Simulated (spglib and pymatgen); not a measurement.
Total pair distribution g(r) of the ideal crystal, all pairs weighted alike, broadened by a Gaussian of σ = 0.08 Å:

```
r (Å)  g(r)
-----  ----
1.9    0.00
2.0    0.01
2.1    0.36
2.2    2.76
2.3    4.52
2.4    1.58
2.5    0.49
2.6    1.54
2.7    1.31
2.8    0.23
2.9    0.01
3.0    0.00
3.1    0.01
3.2    0.23
3.3    1.47
3.4    1.98
3.5    0.60
3.6    0.78
3.7    2.88
3.8    3.07
3.9    1.94
4.0    0.60
4.1    0.15
4.2    0.37
4.3    1.57
4.4    2.46
4.5    0.84
4.6    0.14
4.7    0.26
4.8    0.17
4.9    0.02
5.0    0.00
5.1    0.07
5.2    0.69
5.3    1.91
5.4    2.07
5.5    0.86
5.6    0.56
5.7    1.06
5.8    1.66
5.9    1.42
6.0    1.06
```

Task: Which structure gives this pair distribution?
A) KAsF6, R-3m, hexagonal axes (No. 166), a = b = 7.3376 Å, c = 7.1297 Å, α = β = 90.00°, γ = 120.00°
B) K3CoF6, Fm-3m (No. 225), a = b = c = 8.5533 Å, α = β = γ = 90.00°
C) K(CoAs)2, I4/mmm (No. 139), a = b = 3.7399 Å, c = 13.6398 Å, α = β = γ = 90.00°
D) K4HgAs2, R-3m, hexagonal axes (No. 166), a = b = 5.7631 Å, c = 27.8645 Å, α = β = 90.00°, γ = 120.00°

Result: C, K(CoAs)2, I4/mmm (No. 139), a = b = 3.7399 Å, c = 13.6398 Å, α = β = γ = 90.00°

Other candidates: K4HgAs2, DFT-relaxed, Materials Project mp-29484; KAsF6, DFT-relaxed, Materials Project mp-7569; K3CoF6, DFT-relaxed, Materials Project mp-1111145.

Structure: Materials Project mp-569408, relaxed with DFT. By spglib and pymatgen, symprec 0.01 Å.
